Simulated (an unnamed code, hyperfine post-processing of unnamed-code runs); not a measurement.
# Cs2MnF5: working out a paramagnetic 133Cs shift

A spin-polarised calculation (DFT, PBEsol+U, plane-wave PAW, default files (PAW set soft_2), collinear spin, scalar-relativistic; the unnamed code) with all Mn moments parallel (S = 2 each) puts a spin density ρ↑ − ρ↓ of 0.05788 e/Å³, counted along the moments, at one Cs nucleus (4 Mn through links of 90 to 97° (12)). Take g = 2, spin-only moments and Θ = 0 K (a pure Curie law); γ/2π of 133Cs is 5.6234 MHz/T.

**Task.** Find the contact field, the hyperfine constant and the contact shift at 320 K and 250 K, supposing that the crystal is a paramagnet with these local moments at both.

1. A spin density ρ_s carries a moment density μB ρ_s, and the contact field is B_c = (2μ₀/3) μB ρ_s. For 1 e/Å³ that is 7.769 T, so B_c = 0.4497 T.

2. With H = A S·I summed over the ions, A = γB_c/(2πS) = 5.6234 × 0.4497 / 2 = 1.26 MHz.

3. In a field B0 the paramagnet reaches only a fraction of saturation, M/M_sat = g μB (S + 1) B0 / [3 k_B (T − Θ)]. At 320 K this is 4.1982e-03 per tesla, or 2.96 % at 7.05 T.

4. The shift is that fraction of B_c over B0, so B0 drops out: δ = 0.4497 × 4.1982e-03 × 10⁶ = 1890 ppm at 320 K.

5. At 250 K it scales by (320 − Θ)/(250 − Θ) = 1.280, to 2420 ppm.

6. The sign says that the spin at the nucleus is parallel to the Mn moments, as where half-filled orbitals delocalise onto the site. Over this level and the 2 others of the session's ladder with the same moment and an open gap (any hybrids aside), the field runs from 0.432 to 0.462 T. Spin flips in this cell gave a rough Θ of -209 K, not relied on, which would scale the first shift by 0.61. Orbital and pseudocontact parts are not included.

Measured cost of this study's runs, whether or not they are used above (unnamed code, Cs2MnF5, 16 atoms, cutoff 420 eV), all on 4 threads of Arm Neoverse V2, shared host:

| run | level | k-mesh | runs | wall time |
| --- | --- | --- | --- | --- |
| relaxation of atoms and fields at the nuclei | PBEsol+U, spin-polarised | 2×3×3 | 1 | 18 s |
| SCF and fields at the nuclei | PBEsol+U, spin-polarised | 3×4×4 | 3 | 14 to 22 s each |
| SCF and fields at the nuclei | PBEsol, spin-polarised | 3×4×4 | 1 | 20 s |
| SCF and fields at the nuclei (altered settings) | PBEsol+U, spin-polarised | 3×4×4 | 1 | 21 s |

[Hosts, paths, dates, database ids (printed as entryN), source tags and the programs' standing remarks are cut or masked in the printed files.]
